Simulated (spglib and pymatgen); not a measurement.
# CoH4(NO4)2: one structure

```yaml
crystal:
  lattice:
    - [5.84646, 0.00000, 0.00000]
    - [0.00000, 8.69589, 0.00000]
    - [-5.18373, 0.00000, 6.43943]
  atoms:
    - { symbol: Co, position: [0.00000, 0.50000, 0.50000] }
    - { symbol: Co, position: [0.00000, 0.00000, 0.00000] }
    - { symbol: H, position: [0.59120, 0.99210, 0.20240] }
    - { symbol: H, position: [0.40880, 0.00790, 0.79760] }
    - { symbol: H, position: [0.40880, 0.49210, 0.29760] }
    - { symbol: H, position: [0.59120, 0.50790, 0.70240] }
    - { symbol: H, position: [0.51050, 0.10700, 0.30670] }
    - { symbol: H, position: [0.48950, 0.89300, 0.69330] }
    - { symbol: H, position: [0.48950, 0.60700, 0.19330] }
    - { symbol: H, position: [0.51050, 0.39300, 0.80670] }
    - { symbol: N, position: [0.93390, 0.79230, 0.67530] }
    - { symbol: N, position: [0.06610, 0.20770, 0.32470] }
    - { symbol: N, position: [0.06610, 0.29230, 0.82470] }
    - { symbol: N, position: [0.93390, 0.70770, 0.17530] }
    - { symbol: O, position: [0.05890, 0.73050, 0.60900] }
    - { symbol: O, position: [0.94110, 0.26950, 0.39100] }
    - { symbol: O, position: [0.94110, 0.23050, 0.89100] }
    - { symbol: O, position: [0.05890, 0.76950, 0.10900] }
    - { symbol: O, position: [0.70670, 0.73880, 0.63580] }
    - { symbol: O, position: [0.29330, 0.26120, 0.36420] }
    - { symbol: O, position: [0.29330, 0.23880, 0.86420] }
    - { symbol: O, position: [0.70670, 0.76120, 0.13580] }
    - { symbol: O, position: [0.05540, 0.91510, 0.78470] }
    - { symbol: O, position: [0.94460, 0.08490, 0.21530] }
    - { symbol: O, position: [0.94460, 0.41510, 0.71530] }
    - { symbol: O, position: [0.05540, 0.58490, 0.28470] }
    - { symbol: O, position: [0.45550, 0.00890, 0.23240] }
    - { symbol: O, position: [0.54450, 0.99110, 0.76760] }
    - { symbol: O, position: [0.54450, 0.50890, 0.26760] }
    - { symbol: O, position: [0.45550, 0.49110, 0.73240] }
```

Give it as an XYZ file.


```xyz
30
Lattice="5.8465 0.0000 0.0000 0.0000 8.6959 0.0000 -5.1837 0.0000 6.4394" Properties=species:S:1:pos:R:3 pbc="T T T"
Co    -2.5919     4.3479     3.2197
Co     0.0000     0.0000     0.0000
H      2.4072     8.6272     1.3033
H     -1.7445     0.0687     5.1361
H      0.8474     4.2792     1.9164
H     -0.1846     4.4166     4.5231
H      1.3948     0.9305     1.9750
H     -0.7320     7.7654     4.4645
H      1.8598     5.2784     1.2447
H     -1.1971     3.4175     5.1947
N      1.9594     6.8898     4.3485
N     -1.2967     1.8061     2.0909
N     -3.8886     2.5418     5.3106
N      4.5513     6.1541     1.1288
O     -2.8125     6.3523     3.9216
O      3.4753     2.3435     2.5178
O      0.8834     2.0044     5.7375
O     -0.2207     6.6915     0.7019
O      0.8359     6.4245     4.0942
O     -0.1731     2.2714     2.3452
O     -2.7650     2.0766     5.5650
O      3.4277     6.6193     0.8745
O     -3.7438     7.9576     5.0530
O      4.4065     0.7383     1.3864
O      1.8146     3.6097     4.6061
O     -1.1519     5.0862     1.8333
O      1.4584     0.0774     1.4965
O     -0.7956     8.6185     4.9429
O      1.7962     4.4253     1.7232
O     -1.1335     4.2706     4.7162
```

Coordinates from mp-1192975 of the Materials Project (computed, not measured). By spglib and pymatgen, symprec 0.01 Å.
